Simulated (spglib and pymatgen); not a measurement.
ZrTiSe₄: one structure

Space group P2/m (No. 10); a = 6.3979 Å, b = 3.6794 Å, c = 6.6608 Å, α = γ = 90.00°, β = 90.21°

```tsv
atom	site	symmetry	x	y	z
Zr	1e	2/m	0.5000	0.5000	0.0000
Ti	1a	2/m	0.0000	0.0000	0.0000
Se	2m	m	0.3214	0.0000	0.2390
Se	2n	m	0.1536	0.5000	0.7694
```

Question: Which reflections appear in the electron diffraction pattern down [100]?

Answer: one of each Friedel pair, out to 0.71 1/Å (kinematic intensities, thin crystal, no double diffraction; above 0.5 % of the strongest):

| hkl | g (1/Å) | d (Å) | I (%) |
|---|---|---|---|
| 001 | 0.150 | 6.661 | 100 |
| 010 | 0.272 | 3.679 | 1.2 |
| 002 | 0.300 | 3.330 | 21 |
| 011 | 0.310 | 3.221 | 1.6 |
| 0 1 -1 | 0.310 | 3.221 | 1.6 |
| 012 | 0.405 | 2.469 | 0.8 |
| 0 1 -2 | 0.405 | 2.469 | 0.8 |
| 003 | 0.450 | 2.220 | 3.2 |
| 020 | 0.544 | 1.840 | 96 |
| 021 | 0.564 | 1.773 | 14 |
| 0 2 -1 | 0.564 | 1.773 | 14 |
| 004 | 0.601 | 1.665 | 70 |
| 022 | 0.621 | 1.610 | 7.1 |
| 0 2 -2 | 0.621 | 1.610 | 7.1 |
| 023 | 0.706 | 1.417 | 1.2 |
| 0 2 -3 | 0.706 | 1.417 | 1.2 |

Structure: Materials Project mp-570062, relaxed with DFT. By spglib and pymatgen, symprec 0.01 Å.
